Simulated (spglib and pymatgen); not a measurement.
Data:

```yaml
crystal:
  lattice:
    - [10.96064, 0.00000, 0.00000]
    - [0.00000, 9.32330, 0.00000]
    - [0.00000, 0.00000, 4.92629]
  atoms:
    - { symbol: Mn, position: [0.08812, 0.75000, 0.99349] }
    - { symbol: Mn, position: [0.91188, 0.25000, 0.00651] }
    - { symbol: Mn, position: [0.41188, 0.25000, 0.49349] }
    - { symbol: Mn, position: [0.58812, 0.75000, 0.50651] }
    - { symbol: Mn, position: [0.63753, 0.42994, 0.98550] }
    - { symbol: Mn, position: [0.36247, 0.57006, 0.01450] }
    - { symbol: Mn, position: [0.86247, 0.57006, 0.48550] }
    - { symbol: Mn, position: [0.13753, 0.42994, 0.51450] }
    - { symbol: Mn, position: [0.13753, 0.07006, 0.51450] }
    - { symbol: Mn, position: [0.86247, 0.92994, 0.48550] }
    - { symbol: Mn, position: [0.36247, 0.92994, 0.01450] }
    - { symbol: Mn, position: [0.63753, 0.07006, 0.98550] }
    - { symbol: Si, position: [0.72120, 0.25000, 0.42142] }
    - { symbol: Si, position: [0.27880, 0.75000, 0.57858] }
    - { symbol: Si, position: [0.77880, 0.75000, 0.92142] }
    - { symbol: Si, position: [0.22120, 0.25000, 0.07858] }
    - { symbol: O, position: [0.27701, 0.75000, 0.24660] }
    - { symbol: O, position: [0.72299, 0.25000, 0.75340] }
    - { symbol: O, position: [0.22299, 0.25000, 0.74660] }
    - { symbol: O, position: [0.77701, 0.75000, 0.25340] }
    - { symbol: O, position: [0.08279, 0.25000, 0.21537] }
    - { symbol: O, position: [0.91721, 0.75000, 0.78463] }
    - { symbol: O, position: [0.41721, 0.75000, 0.71537] }
    - { symbol: O, position: [0.58279, 0.25000, 0.28463] }
    - { symbol: O, position: [0.29058, 0.11013, 0.22097] }
    - { symbol: O, position: [0.70942, 0.88987, 0.77903] }
    - { symbol: O, position: [0.20942, 0.88987, 0.72097] }
    - { symbol: O, position: [0.79058, 0.11013, 0.27903] }
    - { symbol: O, position: [0.79058, 0.38987, 0.27903] }
    - { symbol: O, position: [0.20942, 0.61013, 0.72097] }
    - { symbol: O, position: [0.70942, 0.61013, 0.77903] }
    - { symbol: O, position: [0.29058, 0.38987, 0.22097] }
    - { symbol: F, position: [0.46779, 0.41717, 0.76843] }
    - { symbol: F, position: [0.53221, 0.58283, 0.23157] }
    - { symbol: F, position: [0.03221, 0.58283, 0.26843] }
    - { symbol: F, position: [0.96779, 0.41717, 0.73157] }
    - { symbol: F, position: [0.96779, 0.08283, 0.73157] }
    - { symbol: F, position: [0.03221, 0.91717, 0.26843] }
    - { symbol: F, position: [0.53221, 0.91717, 0.23157] }
    - { symbol: F, position: [0.46779, 0.08283, 0.76843] }
```

### Question
What is the symmetry of this crystal? Give space group, standard cell and sites.

### Answer
Orthorhombic, point group mmm, Pearson symbol oP40; the primitive cell holds 40 atoms. Sites, in one of the equivalent choices of origin:

Space group Pnma (No. 62); a = 10.961 Å, b = 9.323 Å, c = 4.926 Å, α = β = γ = 90.00°

| atom | site | symmetry | x | y | z |
|---|---|---|---|---|---|
| Mn | 4c | .m. | 0.4119 | 0.2500 | 0.4935 |
| Mn | 8d | 1 | 0.1375 | 0.0701 | 0.5145 |
| Si | 4c | .m. | 0.2212 | 0.2500 | 0.0786 |
| O | 4c | .m. | 0.2230 | 0.2500 | 0.7466 |
| O | 4c | .m. | 0.0828 | 0.2500 | 0.2154 |
| O | 8d | 1 | 0.2906 | 0.1101 | 0.2210 |
| F | 8d | 1 | 0.0322 | 0.5828 | 0.2684 |

Structure: Materials Project mp-554429, relaxed with DFT. By spglib and pymatgen, symprec 0.01 Å.
